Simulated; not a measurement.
**B on Ir(111), bridge start, 2x2 cell: work function, bands and core levels**

Wanted: core-level shifts and unfolded surface bands for B on Ir(111), bridge start, 2x2 cell. Spin–orbit coupling is left out of the bands unless a step names it.

Calculated with an electronic-structure code; DFT, PBE, plane-wave PAW, scalar-relativistic; PAW set soft_1, in the first sound run; inputs show where later runs differ.

## Step 1: Set-up

The cell holds 4 atoms: 4 Ir. Its edges and angles: a = 2.737 Å, b = 2.737 Å, c = 21.703 Å, α = 90.0°, β = 90.0°, γ = 60.0°. It derives from Ir. Vacuum lies along c.

## Step 2: The clean face

The clean face is the reference for what the added atoms change.

input.yaml reads:

```yaml
crystal:
  lattice:
    - [2.7365032432, 0.0, 0.0]
    - [1.3682516216, 2.3698813261, 0.0]
    - [0.0, 0.0, 21.7030366253]
  atoms:
    - { symbol: Ir, position: [0.0, 0.0, 0.654426239] }
    - { symbol: Ir, position: [0.666666667, 0.666666667, 0.551475413] }
    - { symbol: Ir, position: [0.333333333, 0.333333333, 0.448524587] }
    - { symbol: Ir, position: [0.0, 0.0, 0.345573761] }
kpoints:
  mp_grid: { grid: [18, 18, 1] }
scf:
  occupations: { method: fermi_dirac, width: 0.05 }
  n_extra_bands: 12
hamiltonian:
  xc: pbe
  pseudopotentials: { kind: paw, paw: { folder: soft_1 } }
output:
  forces: true
  write_potential: true
  volumetric_format: []
  dos:
    projected: true
    de: 0.05
    e_range: [-30, 12]
    method: { smearing: { sigma: 0.1, scheme: gaussian } }
efield:
  axis: 3
  dipole_correction: true
relax:
  f_tol: 0.03
  max_steps: 50
  constraints: [{ sites: [2, 3] }]
```

Run with:

```console
$ dft run input.yaml --threads 8 --pin off --max-ram 40960MiB --backend cuda --events-out ev --progress --plain --runs-dir out
```

Numbers of over 12 decimals in the logs are rounded to 6 here.

What it wrote:

```text
The last accepted step is kept in <dir> (removed where the run ends without a failure and the disk answers)
scf.n_extra_bands = 12 over 34 filled bands (N_el = 68.0): the run solves 46 bands
Engine: dft, aarch64-unknown-linux-gnu
Pseudopotentials: kind: paw
Pseudopotential: Ir, paw, valence charge 17, recommended cutoff 420 eV (normal), soft_1/Ir.paw
Functional definition: PBE
  parameter kappa = 0.804
  parameter beta = 0.066725
  exchange = pbe_x(kappa = kappa, mu = beta*pi^2/3)
  correlation = pbe_c(beta = beta)
[...]
Crystal: 4 atoms, lattice volume = 140.748 Å³
Basis set: ecut = 420 eV, 2743 PW (Γ), exchange–correlation on 40×40×300 points (8 copies of the dense FFT grid, shifted against one another)
Bands: 46, of which v1, the nominal top of the filled ones, is band 34 counted from 1 (33 counted from 0)
Symmetry: 6 space group operations
k-points: 37 of 324 (time reversal used)
Non-local potential: Ir, projectors of the file, l = 0: 3, l = 1: 2, l = 2: 2, l = 3: 1
PAW form: soft (Blöchl's): semilocal exchange-correlation on the pseudo side does not see the compensation charge
PAW one-centre angular grid: Ir, 590 points (default); XC on 64 Gauss nodes
Initial density: superposition of atomic densities (neutral atoms: chi_scale 0, normalization atom)
Initial wavefunctions: pseudopotential atomic-orbital guess
[...]
Functional: x = pbe(κ = 0.804, μ = 0.219515), c = pbe(β = 0.066725)
iter 1 solved again at ethr=2.62e-3 eV; its pass at ethr=3.10e-3 eV (dr2=1.78e0 eV) is discarded
SCF iter   1: F=—  HF=-47745.945441 eV  |F-HF|=—  |Δ(HF+E_count)|=         —  Δρ=3.22e-2  dr2=1.79e0  ethr=2.62e-3  p=0.000 e·Å  D=3.33e-13 V/Å  ΔV_dip=-0.00 eV  dr2_dipole=2.85e-9  V_vac-E_F(+/−)=6.54/6.54 eV  ⟨swp⟩=2.0  Hψ=10442  notcnv=0
efield: sawtooth ramp at fractional position 0.9500 (placed from the atoms, in the widest stretch of the axis that holds none; the zero of the levels goes with the place), width 0.1000; the density the first Hamiltonian is built on has a dipole p = 0.000 e·Å; the dipole correction subtracts the counter field D = 3.33e-13 V/Å, which shifts the + side's vacuum level by -0.00 eV against the − side's; the planar-averaged density in the ramp window peaks in size at 8.8e-7 e/Å³
preconditioner: auto → LDOS  [metal: Δε(μ)=0.026 eV  Ē_g=8.991 eV  σ=0.050 eV  W_gap=0.13  n_scr=16 (ndim 8)  ℏωp=18.8 eV  f_vac=0.521  D(μ)=4.60/eV (n_scr^D=16)  β→1.0]
SCF iter   2: F=—  HF=-47746.014539 eV  |F-HF|=—  |Δ(HF+E_count)|=   6.91e-2  Δρ=2.68e-2  dr2=1.91e0  ethr=2.62e-3  p=-0.000 e·Å  D=-2.75e-5 V/Å  ΔV_dip=0.00 eV  dr2_dipole=2.10e-8  V_vac-E_F(+/−)=5.19/5.19 eV  ⟨swp⟩=3.7  Hψ=4745  notcnv=0  defer=77
[...]
SCF iter   7: F=-47745.500454 eV  HF=-47745.500454 eV  |F-HF|=5.82e-8  |Δ(HF+E_count)|=   4.33e-5  Δρ=4.25e-5  dr2=4.79e-6  ethr=3.31e-8  p=0.000 e·Å  D=2.45e-7 V/Å  ΔV_dip=-0.00 eV  dr2_dipole=9.85e-12  V_vac-E_F(+/−)=5.51/5.51 eV  ⟨swp⟩=20.8  Hψ=18362  notcnv=0
SCF 1 converged in 7 iterations: F = -47745.500454 eV  dr2 = 4.79e-6
  greatest PAW one-centre occupation: 1.000 electrons in one spin orbital (limit 2), on the Ir atom at site 2 (counted from 0), in its partial waves of l = 0
relax step   1: F+E_penalty+E_count = -47745.50045448 eV  Δ(F+E_penalty+E_count) = +0.000e0 eV  max|allowed force component| = 4.423e-1 eV/Å  Δτ_max = 0.0000 Å  (7 SCF iters, dr2 threshold 2.25e-5 eV, accepted)
[...]
iter 1 solved again at ethr=2.08e-3 eV; its pass at ethr=3.10e-3 eV (dr2=1.41e0 eV) is discarded
SCF iter   1: F=—  HF=-47745.498567 eV  |F-HF|=—  |Δ(HF+E_count)|=         —  Δρ=1.20e-2  dr2=1.40e0  ethr=2.08e-3  p=0.000 e·Å  D=2.92e-7 V/Å  ΔV_dip=-0.00 eV  dr2_dipole=6.69e-1  V_vac-E_F(+/−)=5.49/5.49 eV  ⟨swp⟩=1.2  Hψ=6968  notcnv=0  defer=42
efield: sawtooth ramp at fractional position 0.9500 (handed on by an earlier solve), width 0.1000; the density the first Hamiltonian is built on has a dipole p = 0.000 e·Å; the dipole correction subtracts the counter field D = 2.92e-7 V/Å, which shifts the + side's vacuum level by -0.00 eV against the − side's; the planar-averaged density in the ramp window peaks in size at 4.8e-6 e/Å³
[...]
SCF 2 converged in 6 iterations: F = -47745.469826 eV  dr2 = 9.12e-6
[...]
relax step   2: F+E_penalty+E_count = -47745.46982553 eV  Δ(F+E_penalty+E_count) = +3.063e-2 eV  max|allowed force component| = 9.028e-1 eV/Å  Δτ_max = 0.1948 Å  (6 SCF iters, dr2 threshold 1.22e-5 eV, rejected (line search))
[...]
SCF 3 converged in 8 iterations: F = -47745.516867 eV  dr2 = 3.88e-8
relax step   3: F+E_penalty+E_count = -47745.51686712 eV  Δ(F+E_penalty+E_count) = -1.641e-2 eV  max|allowed force component| = 4.643e-2 eV/Å  Δτ_max = 0.0817 Å  (8 SCF iters, accepted)
[...]
SCF 4 converged in 5 iterations: F = -47745.516983 eV  dr2 = 7.53e-8
relax step   4: F+E_penalty+E_count = -47745.51698335 eV  Δ(F+E_penalty+E_count) = -1.162e-4 eV  max|allowed force component| = 5.029e-3 eV/Å  Δτ_max = 0.0059 Å  (5 SCF iters, accepted)
[...]
SCF converged after 5 iterations
Free energy (F): -47745.516983 eV
Harris-Foulkes:  -47745.516983 eV  (|F-HF|=1.72e-8)
Internal energy: -47745.480452 eV  (E = F + TS)
E sigma→0 (E₀):  -47745.498718 eV
Entropy (-TS):   -0.036532 eV (-9.133 meV/atom)
Fermi energy:    7.055951 eV
Dipole field:    D = 0.001014 V/Å  (p = 0.000789 e·Å, saw-weighted, corrected)
Work function:   Φ+ = 5.4822 eV   Φ− = 5.5042 eV
Levels:          The Fermi level and band energies are counted from a zero that moves with the ramp; work functions are not
--- Per-component energies (eV) ---
  E_band       = -1579.831517
  E_kinetic    = 2152.587361
  E_local      = -88832.108194  (includes V_loc(G=0)·N_el)
  E_nonlocal   = 759.738038
  E_hartree    = 43241.618977
  E_xc         = -917.114173
  E_vxc        = -1021.445909  (∫ρ·V_xc dr)
  E_paw        = -37060.313896  (= ΣΔE_a)
  E_vpaw       = -1121.837508  (= ΣTr[D̂ρ^β])
  E_aug_tail   = 0.001425  (compensation charges beyond the density's cutoff)
  E_efield     = 0.000000  (sawtooth field / dipole correction)
  E_vefield    = 0.001938  (∫n·V_field dr)
  E_ewald      = 32910.110010
  E_smearing   = -0.036532  (= −TS)
  E_closure    = 0.000000  (closes the sum)
  Σ components = -47745.516983   (vs F -47745.516983, Δ=0.00e0)
--- Forces (eV/Å), atoms counted from 1 ---
  atom   1  Ir    -0.00000000     0.00000000     0.00239168
  atom   2  Ir    -0.00000000     0.00000000    -0.00502946
  atom   3  Ir    -0.00000000     0.00000000    -0.36962303
  atom   4  Ir     0.00000000    -0.00000000     0.37224675
  max |Σ_I F_I| component: 1.41e-5 eV/Å
--- Band table (eV; the first three rows and the last of 37) ---
  k-point 0: bands = [... 30 lower, 4.2232, 5.8535, 5.8535, 6.2097, 6.2097, 6.3953, 7.1369, 7.1369, ... 8 higher]
  k-point 1: bands = [... 30 lower, 4.3113, 5.7359, 5.7649, 6.0119, 6.2469, 6.3251, 6.7263, 7.1360, ... 8 higher]
  k-point 2: bands = [... 30 lower, 4.5674, 5.4788, 5.5355, 5.6234, 6.0069, 6.2816, 6.7583, 7.1348, ... 8 higher]
  k-point 36: bands = [... 30 lower, 5.7504, 5.7985, 6.8732, 7.3539, 7.4629, 7.4671, 12.4661, 12.5735, ... 8 higher]
--- Relaxed structure (4 steps of the walk, 3 accepted, 0 SCFs on fresh bases) ---
  F+E_penalty+E_count = -47745.51698335 eV   max|allowed force component| = 5.029e-3 eV/Å
  atoms:
    - { symbol: Ir, position: [0, 0, 0.650933] }
    - { symbol: Ir, position: [0.666667, 0.666667, 0.549789] }
    - { symbol: Ir, position: [0.333333, 0.333333, 0.448525] }
    - { symbol: Ir, position: [0.0, 0.0, 0.345574] }
```

It took 4.2 s on 1 × NVIDIA GB200 with 8 threads of Arm Neoverse V2, shared host; peak memory 1.3 GiB.

Step by step:

```tsv
step	energy less that of the first step (eV)	largest force component (eV/Å)
1	0.0000	0.4423
2	0.0306	0.9028
3	-0.0164	0.0464
4	-0.0165	0.0050
```

Relaxation step 2 was tried and not accepted.

The run keeps the 6 symmetry operations that it works with, so distortions that break them were not tested.

The atoms that moved most (Å):

```tsv
atom	dx	dy	dz	length
Ir1	0.000	0.000	-0.076	0.076
Ir2	0.000	0.000	-0.037	0.037
```

Final coordinates:

```xyz
4
Lattice="2.7365 0.0000 0.0000 1.3683 2.3699 0.0000 0.0000 0.0000 21.7030" Properties=species:S:1:pos:R:3
Ir    0.0000    0.0000   14.1272
Ir    2.7365    1.5799   11.9321
Ir    1.3683    0.7900    9.7343
Ir    0.0000    0.0000    7.5000
```

This step gave:

| Item | Value |
| --- | --- |
| free energy | -47745.5170 eV |
| energy at zero smearing | -47745.4987 eV |
| smearing term TS | 0.03653 eV |
| Fermi energy | 7.056 eV |
| symmetry operations | 6 |
| zero of energy | Fermi level |
| share of occupied states in no projected shell | 0.0215 of the occupied states in the window |
| DOS at the Fermi level | 4.482 states/eV/cell |
| work function, upper face | 5.482 eV |
| work function, lower face | 5.505 eV |

Maxima picked by a test of local sharpness, so broad peaks and shoulders can be missing; peaks within 0.45 eV of a curve's cut are left out. Valence peaks, by row:

```tsv
photon energy (eV)	binding energy (eV)	height (% of the maximum within 13 eV)	main shell	its share (%)
21.2	6.15	58.38	Ir 5d	99.56
21.2	4.9	63.6	Ir 5d	99.73
21.2	3.3	100	Ir 5d	99.72
21.2	2	80.35	Ir 5d	99.65
21.2	0.85	77.58	Ir 5d	99.62
150	6.15	58.63	Ir 5d	94.04
150	4.95	62.03	Ir 5d	98.22
150	3.05	100	Ir 5d	97.94
150	1.95	80.69	Ir 5d	97.75
150	0.85	78.66	Ir 5d	97.63
250	6.2	61.44	Ir 5d	90.96
250	4.9	63.01	Ir 5d	97.24
250	3.3	100	Ir 5d	97.1
250	1.95	80.78	Ir 5d	96.52
250	0.85	78.4	Ir 5d	96.33
1487	6.15	60.37	Ir 5d	97.54
1487	4.9	64.49	Ir 5d	99.23
1487	3.35	100	Ir 5d	99.16
1487	2	80.38	Ir 5d	99.05
1487	0.85	77.19	Ir 5d	98.96
5950	6.15	62.08	Ir 5d	94.08
5950	4.9	64.72	Ir 5d	98.11
5950	3.35	100	Ir 5d	97.95
5950	2	80.66	Ir 5d	97.7
5950	0.85	77.41	Ir 5d	97.48
```

The planar mean, electrostatic potential oscillates, so the rows of the table below give means over windows of 1 Å about each position, cut where the curve ends. Its maxima inside the range that stand out by 2 % of the span (Å: eV): 8.5: -1.65, 10.9: -2.15, 13.0: -1.93. Its minima: 7.5: -24.8, 9.7: -25.2, 11.9: -25.1, 14.2: -24.7.

From the Fermi level. The planar mean, electrostatic potential by z; means over each step:

```tsv
z (Å)	planar mean, electrostatic potential (eV)
0	5.50
1	5.50
2	5.50
3	5.50
4	5.50
5	5.39
6	3.65
7	-13.9
8	-14.4
9	-9.71
10	-19.6
11	-6.93
12	-21.6
13	-5.86
14	-20.7
15	-4.78
16	4.81
17	5.44
18	5.48
19	5.48
20	5.48
21	5.49
```

Recipe: projected DOS times atomic cross section and asymmetry factor (unpolarised light, 60° from the beam), occupied states only, Fermi edge at 300 K, a Lorentzian width of 0.2 eV growing by 0 eV per eV of binding energy, and a resolution of 0.35 eV. Each atom is damped by exp[−depth/(λ cos θ)], θ = 60° from the normal, λ from the universal curve. Curves are cut 10 eV under the photon energy, above any shell that the free atom's threshold puts out of reach, or at the lower edge of the window: 11.2 eV at 21.2 eV, 12.1 eV at 150 eV, 12.1 eV at 250 eV, 12.1 eV at 1486.7 eV and 12.1 eV at 5950 eV. Matrix elements of the solid and inelastic losses aren't modelled, nor non-dipole terms, which matter above 3 keV.

Share of each shell in the spectrum's area (%), by photon energy:

```tsv
shell	21.2 eV	150 eV	250 eV	1486.7 eV	5950 eV
Ir 6s	0.2	3.9	6.1	1.7	4.2
Ir 5d	99.6	95.8	93.5	98.1	95.5
```

Cross sections used, in Mb an electron:

```tsv
shell	21.2 eV	150 eV	250 eV	1486.7 eV	5950 eV
Ir 6s	0.068	0.0068	0.0037	2.9e-4	2.7e-5
Ir 5d	4.0	0.021	0.0082	0.0021	7.8e-5
```

At the Fermi level the DOS is 4.48 states/eV a cell, and on the broadened curves Ir 5d holds 94 % of the total there.

## Step 3: Relaxation

System of this step: BIr4. The cell holds 20 atoms: 4 B and 16 Ir. Its edges and angles: a = 5.473 Å, b = 5.473 Å, c = 23.153 Å, α = 90.0°, β = 90.0°, γ = 60.0°. It derives from Ir. How the cell was made: adsorbate; added: B; site: bridge; coverage 1.0 monolayer; cell: 2x2; on one face. Regions: ad, 4 atoms (4 B); L1, 4 atoms (4 Ir); L2, 4 atoms (4 Ir); L3, 4 atoms (4 Ir); rest, 4 atoms (4 Ir). Vacuum lies along c.

The cut or typed positions aren't at rest, and spectra shift with geometry, so the relaxation comes first. 8 atoms are held to stand for the bulk. A dipole correction cancels the field between unlike faces.

input.yaml reads:

```yaml
crystal:
  lattice:
    - [5.4730064864, 0.0, 0.0]
    - [2.7365032432, 4.7397626523, 0.0]
    - [0.0, 0.0, 23.1530366253]
  atoms:
    - { symbol: B, position: [0.252724217, 0.0, 0.676068409] }
    - { symbol: B, position: [0.751104189, 0.5, 0.676068409] }
    - { symbol: B, position: [0.25102271, 0.5, 0.676068409] }
    - { symbol: B, position: [0.753080749, 0.0, 0.676068409] }
    - { symbol: Ir, position: [0.0, 0.0, 0.613441634] }
    - { symbol: Ir, position: [0.5, 0.0, 0.613441634] }
    - { symbol: Ir, position: [0.0, 0.5, 0.613441634] }
    - { symbol: Ir, position: [0.5, 0.5, 0.613441634] }
    - { symbol: Ir, position: [0.833333333, 0.333333333, 0.516938287] }
    - { symbol: Ir, position: [0.333333333, 0.333333333, 0.516938287] }
    - { symbol: Ir, position: [0.833333333, 0.833333333, 0.516938287] }
    - { symbol: Ir, position: [0.333333333, 0.833333333, 0.516938287] }
    - { symbol: Ir, position: [0.166666667, 0.166666667, 0.420434939] }
    - { symbol: Ir, position: [0.666666667, 0.166666667, 0.420434939] }
    - { symbol: Ir, position: [0.166666667, 0.666666667, 0.420434939] }
    - { symbol: Ir, position: [0.666666667, 0.666666667, 0.420434939] }
    - { symbol: Ir, position: [0.0, 0.0, 0.323931591] }
    - { symbol: Ir, position: [0.5, 0.0, 0.323931591] }
    - { symbol: Ir, position: [0.0, 0.5, 0.323931591] }
    - { symbol: Ir, position: [0.5, 0.5, 0.323931591] }
kpoints:
  mp_grid: { grid: [6, 6, 1] }
scf:
  occupations: { method: fermi_dirac, width: 0.05 }
  n_extra_bands: 16
hamiltonian:
  xc: pbe
  pseudopotentials: { kind: paw, paw: { folder: soft_1 } }
output:
  forces: true
  write_potential: true
  volumetric_format: []
efield:
  axis: 3
  dipole_correction: true
relax:
  f_tol: 0.03
  max_steps: 45
  constraints: [{ sites: [12, 13, 14, 15, 16, 17, 18, 19] }]
```

What it wrote:

```text
[...]
concurrent solve slots: 7 of 8 are kept, ahead of what memory takes: no pass of the eigensolver takes more rounds on 7
[...]
Crystal: 20 atoms, lattice volume = 600.607 Å³
Basis set: ecut = 420 eV, 11675 PW (Γ), exchange–correlation on 80×80×320 points (8 copies of the dense FFT grid, shifted against one another)
Bands: 158, of which v1, the nominal top of the filled ones, is band 142 counted from 1 (141 counted from 0)
Symmetry: 1 space group operations
[...]
k-points: 20 of 36 (time reversal used)
[...]
SCF iter   1: F=—  HF=-191602.165824 eV  |F-HF|=—  |Δ(HF+E_count)|=         —  Δρ=3.63e-2  dr2=1.03e1  ethr=3.10e-3  p=0.000 e·Å  D=2.40e-7 V/Å  ΔV_dip=-0.00 eV  dr2_dipole=1.28e-1  V_vac-E_F(+/−)=6.56/6.56 eV  ⟨swp⟩=8.1  Hψ=14064  notcnv=0
[...]
SCF iter   2: F=—  HF=-191602.308806 eV  |F-HF|=—  |Δ(HF+E_count)|=   1.43e-1  Δρ=3.39e-2  dr2=2.01e1  ethr=3.10e-3  p=-0.013 e·Å  D=-3.91e-3 V/Å  ΔV_dip=0.09 eV  dr2_dipole=4.23e0  V_vac-E_F(+/−)=5.35/5.26 eV  ⟨swp⟩=3.0  Hψ=8406  notcnv=0  recentre
[...]
SCF iter  10: F=-191599.398940 eV  HF=-191599.398940 eV  |F-HF|=5.09e-8  |Δ(HF+E_count)|=   1.63e-6  Δρ=1.27e-5  dr2=1.31e-6  ethr=7.92e-9  p=0.040 e·Å  D=1.21e-2 V/Å  ΔV_dip=-0.28 eV  dr2_dipole=3.63e-8  V_vac-E_F(+/−)=5.19/5.47 eV  ⟨swp⟩=13.3  Hψ=35716  notcnv=0
SCF 1 converged in 10 iterations: F = -191599.398940 eV  dr2 = 1.31e-6
[...]
relax step   1: F+E_penalty+E_count = -191599.39894033 eV  Δ(F+E_penalty+E_count) = +0.000e0 eV  max|allowed force component| = 1.584e0 eV/Å  Δτ_max = 0.0000 Å  (10 SCF iters, dr2 threshold 2.25e-5 eV, accepted)
[...]
SCF 2 converged in 7 iterations: F = -191599.556278 eV  dr2 = 5.18e-5
[...]
relax step   4: F+E_penalty+E_count = -191599.85493108 eV  Δ(F+E_penalty+E_count) = -4.151e-2 eV  max|allowed force component| = 6.698e-2 eV/Å  Δτ_max = 0.0626 Å  (8 SCF iters, dr2 threshold 3.46e-6 eV, accepted)
[...]
SCF 7 converged in 6 iterations: F = -191600.106513 eV  dr2 = 2.15e-5
[...]
relax step   9: F+E_penalty+E_count = -191601.86732598 eV  Δ(F+E_penalty+E_count) = -1.156e0 eV  max|allowed force component| = 2.721e0 eV/Å  Δτ_max = 0.1950 Å  (6 SCF iters, dr2 threshold 1.00e-4 eV, accepted)
[...]
relax step  14: F+E_penalty+E_count = -191604.60750058 eV  Δ(F+E_penalty+E_count) = -9.546e-2 eV  max|allowed force component| = 3.622e-1 eV/Å  Δτ_max = 0.2000 Å  (5 SCF iters, dr2 threshold 1.00e-4 eV, accepted)
[...]
relax step  19: F+E_penalty+E_count = -191604.74378231 eV  Δ(F+E_penalty+E_count) = -3.513e-2 eV  max|allowed force component| = 1.369e-1 eV/Å  Δτ_max = 0.0850 Å  (8 SCF iters, accepted)
[...]
relax step  24: F+E_penalty+E_count = -191604.79044874 eV  Δ(F+E_penalty+E_count) = -1.901e-2 eV  max|allowed force component| = 1.792e-1 eV/Å  Δτ_max = 0.1617 Å  (6 SCF iters, dr2 threshold 7.22e-6 eV, accepted)
[...]
SCF 27 converged in 5 iterations: F = -191604.962924 eV  dr2 = 1.61e-5
[...]
relax step  29: F+E_penalty+E_count = -191604.97568307 eV  Δ(F+E_penalty+E_count) = -8.366e-4 eV  max|allowed force component| = 2.170e-2 eV/Å  Δτ_max = 0.0092 Å  (6 SCF iters, accepted)
[...]
--- Relaxed structure (29 steps of the walk, 28 accepted, 0 SCFs on fresh bases) ---
  F+E_penalty+E_count = -191604.97568307 eV   max|allowed force component| = 2.170e-2 eV/Å
  atoms:
    - { symbol: B, position: [0.156029, -0.000165972, 0.694434] }
    - { symbol: B, position: [0.844694, 0.310630, 0.674542] }
    - { symbol: B, position: [0.155777, 0.688464, 0.676391] }
    - { symbol: B, position: [0.844021, -0.000166071, 0.694426] }
    - { symbol: Ir, position: [-0.00112248, 0.00232675, 0.604051] }
    - { symbol: Ir, position: [0.498169, 0.00353281, 0.653262] }
    - { symbol: Ir, position: [-0.00129271, 0.505350, 0.619599] }
    - { symbol: Ir, position: [0.495979, 0.505334, 0.619607] }
    - { symbol: Ir, position: [0.831461, 0.337656, 0.513492] }
    - { symbol: Ir, position: [0.332517, 0.335571, 0.518902] }
    - { symbol: Ir, position: [0.829499, 0.832190, 0.514833] }
    - { symbol: Ir, position: [0.338677, 0.832258, 0.514835] }
    - { symbol: Ir, position: [0.166666667, 0.166666667, 0.420435] }
    - { symbol: Ir, position: [0.666667, 0.166666667, 0.420435] }
    - { symbol: Ir, position: [0.166666667, 0.666667, 0.420435] }
    - { symbol: Ir, position: [0.666667, 0.666667, 0.420435] }
    - { symbol: Ir, position: [0.0, 0.0, 0.323931591] }
    - { symbol: Ir, position: [0.500000, 0.0, 0.323931591] }
    - { symbol: Ir, position: [-2.7755575615628914e-17, 0.5, 0.323931591] }
    - { symbol: Ir, position: [0.5, 0.5, 0.323931591] }
```

The job ended after 27 s (1 × NVIDIA GB200 with 8 threads; peak memory 1.4 GiB; 1.8 min of CPU time).

Relaxation path (22 of 29):

```tsv
step	energy less that of the first step (eV)	largest force component (eV/Å)
1	0.0000	1.5841
2	-0.1573	1.3988
4	-0.4560	0.0670
5	-0.4604	0.1351
6	-0.4913	0.4849
8	-1.3128	1.6434
9	-2.4684	2.7211
10	-3.7450	2.5235
12	-5.0167	0.9800
13	-5.1131	1.1559
14	-5.2086	0.3622
16	-5.2783	0.1972
17	-5.3097	0.3719
18	-5.3091	0.3395
20	-5.3506	0.0878
21	-5.3559	0.2147
22	-5.3609	0.1911
24	-5.3915	0.1792
25	-5.4373	0.3739
26	-5.4880	0.4477
28	-5.5759	0.0868
29	-5.5767	0.0217
```

Relaxation step 18 was tried and not accepted.

The atoms that moved most (Å):

```tsv
atom	dx	dy	dz	length
Ir6	0.000	0.017	0.922	0.922
B2	-0.006	-0.898	-0.035	0.898
B3	-0.006	0.893	0.007	0.893
B1	-0.530	-0.001	0.425	0.679
B4	0.497	-0.001	0.425	0.654
Ir5	0.000	0.011	-0.217	0.218
Ir8	-0.007	0.025	0.143	0.145
Ir7	0.008	0.025	0.143	0.145
```

This step gave:

| Property | Result |
| --- | --- |
| free energy | -191604.9757 eV |
| energy at zero smearing | -191604.9033 eV |
| smearing term TS | 0.1448 eV |
| Fermi energy | 7.067 eV |
| symmetry operations | 1 |
| work function, upper face | 5.145 eV |
| work function, lower face | 5.473 eV |

The relaxation ends 279 meV an atom lower, with a largest force component of 0.022 eV/Å on the free atoms. Between step 2 and this run (20 atoms) the value for the work function, upper face moves from 5.48 eV to 5.15 eV (-6 %).

(Continued in part 2 of 3.)

[Logs are printed without paths, hosts, clocks, repeated set-up lines and the standing remarks that a program may print on its own settings, such as how far it seeks lower states.]

[Hosts, paths, dates, database ids (printed as entryN), source tags and the programs' standing remarks are cut or masked in the printed files.]

[Maps of the electrostatic potential energy from the program leave out the sawtooth potential of an applied field or a dipole correction, so their vacuum need not be flat; work functions include it.]
